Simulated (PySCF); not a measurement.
Gas-phase reaction: 2 TiCl₄.NH₃ + 4 N = 2 TiCl₄ + 3 N₂H₂

Computed with PySCF (xtb for GFN2) and rigid-rotor harmonic-oscillator thermochemistry at 1 bar. † marks an energy on the PBE0/def2-TZVP geometry and frequencies; other levels use their own. MP2 and CCSD(T) freeze the core. 6-31G* has spherical d functions here. Open shells (unrestricted): N (multiplicity 4); the rest are closed-shell singlets. GFN2 has no spin-polarisation term. B3LYP is the form with VWN-RPA correlation. Adducts (TiCl₄.NH₃) have no counterpoise correction, and HF, PBE, BLYP, B3LYP and PBE0 lack dispersion. TiCl₄.NH₃: computed as isolated molecules; such fragments, hydroxides, amides, oligomers or adducts are transient or little studied in the gas. MP2 isn't extrapolated to the basis-set limit. CCSD(T) isn't extrapolated to the basis-set limit. Warning, large T1 diagnostic: TiCl₄, TiCl₄.NH₃ (CCSD(T)/def2-SVP†).

| level | ΔH°(298 K), kJ |
|---|---|
| B3LYP/def2-TZVP† | ___ |
| CCSD(T)/def2-SVP† | -876 |
| GFN2-xTB | ___ |
| HF/6-31G* | 17 |
| HF/def2-TZVP† | -88 |
| MP2/def2-TZVPP† | ___ |
| PBE0/def2-QZVP† | ___ |
| PBE0/def2-SVP† | -1077 |
| r2SCAN/def2-TZVP† | -1025 |
| ωB97M-V/def2-TZVP† | -1092 |
| ωB97X-V/def2-TZVP† | -1108 |

Task: Fill in the missing entries.

Result: 
- B3LYP/def2-TZVP†, ΔH°(298 K), kJ: -1145
- GFN2-xTB, ΔH°(298 K), kJ: -2344
- MP2/def2-TZVPP†, ΔH°(298 K), kJ: -1021
- PBE0/def2-QZVP†, ΔH°(298 K), kJ: -1105
